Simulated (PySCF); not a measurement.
Gas-phase reaction: GaH3 + 4 F = GaF + 3 HF

Energies from PySCF, thermal terms from the rigid-rotor harmonic-oscillator model, ideal gas at 1 bar. † marks an energy on the PBE0/def2-TZVP geometry and frequencies; other levels use their own. MP2 and CCSD(T) freeze the core. 6-31G* has spherical d functions here. Open shells (unrestricted): F (multiplicity 2, electronic degeneracy 6); the rest are closed-shell singlets. Spin-orbit splitting is ignored; it lowers the true energy and changes the entropy of F. B3LYP is the form with VWN-RPA correlation. Ga: all electrons, no relativistic terms. GaH3: computed as isolated molecules; such fragments, hydroxides, amides, oligomers or adducts are transient or little studied in the gas. MP2 isn't extrapolated to the basis-set limit; its ΔH°(298 K) is -1434.2 kJ in def2-SVP and -1558.1 kJ in def2-TZVPP. CCSD(T) isn't extrapolated to the basis-set limit; its ΔH°(298 K) is -1342.4 kJ in def2-SVP and -1446.2 kJ in def2-TZVPP. The harmonic model lacks anharmonicity and excited electronic states, which grow with temperature; levels with a mode under 35 cm⁻¹ are left out.

ΔH° and ΔS° at 298 K: B3LYP/6-31G* -1350 kJ, -111 J/K; CCSD(T)/def2-SVP† -1342 kJ, -112 J/K; CCSD(T)/def2-TZVPP† -1446 kJ, -112 J/K; MP2/def2-TZVPP† -1558 kJ, -112 J/K.

With the heat capacities included, give log10 K (1 bar) at 1000, 1200, 1600, 2000, 2500 K from B3LYP/6-31G*, CCSD(T)/def2-SVP†, CCSD(T)/def2-TZVPP†, MP2/def2-TZVPP†.


```
T (K)  B3LYP/6-31G*  CCSD(T)/def2-SVP†  CCSD(T)/def2-TZVPP†  MP2/def2-TZVPP†
-----  ------------  -----------------  -------------------  ---------------
1000           64.4               64.0                 69.4             75.2
1200           52.5               52.1                 56.7             61.5
1600           37.5               37.3                 40.7             44.3
2000           28.5               28.3                 31.0             33.9
2500           21.2               21.1                 23.2             25.6
```
